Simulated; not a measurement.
Space group Pm-3m (No. 221); a = b = c = 2.7945 Å, α = β = γ = 90.00°

```tsv
atom	site	symmetry	x	y	z
Mn	1a	m-3m	0.0000	0.0000	0.0000
Si	1b	m-3m	0.5000	0.5000	0.5000
```

Task: Describe the stacking of atomic layers parallel to (110) and the surface mesh of an ideal cut.

Result: Surface mesh 2.794 Å × 3.952 Å, angle 90.0°, area 11.04 Å². The stacking repeats (up to a lateral shift) every 1.976 Å. Layers (atoms within 0.1 Å grouped), per mesh:

```tsv
layer	height (Å)	atoms	gap to next (Å)
1	0.00	Mn Si	1.98
```

Relaxed structure: PBE, not spin-polarised, no dispersion term. The cell is a decorated prototype, which may or may not be a known phase. Worked out with spglib and pymatgen to 0.01 Å.
